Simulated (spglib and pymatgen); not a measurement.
Space group Imma (No. 74); a = 7.1460 Å, b = 9.8050 Å, c = 5.6294 Å, α = 90.00°, β = 90.00°, γ = 90.00°

```csv
atom,site,symmetry,x,y,z
La,4e,mm2,0.0000,0.7500,0.2093
Si,8h,m..,0.0000,0.0777,0.3027
Rh,8f,2..,0.2161,0.0000,0.0000
Rh,4c,.2/m.,0.2500,0.2500,0.2500
```

Problem. How many optical modes are there at Γ, of which symmetry, and which show in IR and Raman spectra?

Solution. Point group mmm, 12 atoms in the primitive cell, 36 modes. Γ = 4Ag + 3B1g + 4B2g + 4B3g + 3Au + 7B1u + 6B2u + 5B3u. Acoustic: B1u + B2u + B3u. IR active: 6B1u + 5B2u + 4B3u. Raman active: 4Ag + 3B1g + 4B2g + 4B3g. Silent: 3Au. (Labels as in phonopy's character tables, standard setting.)

Problem. State what symmetry allows for the dielectric, piezoelectric and elastic tensors.

Solution. 
| Quantity | Value |
|---|---|
| Point group | mmm |
| Centre of inversion | yes |
| Chiral (Sohncke) group | no |
| Spontaneous polarisation | forbidden |
| Dielectric tensor | 3 independent; non-zero ε11, ε22, ε33 |
| Piezoelectric tensor | all zero |
| Elastic tensor | 9 independent; non-zero C11, C12, C13, C22, C23, C33, C44, C55, C66 |

(Cartesian frame: a along x, b in the xy plane; Voigt indices.)

Structure: Materials Project mp-1102955, relaxed with DFT. Analysis: spglib and pymatgen, 0.01 Å.
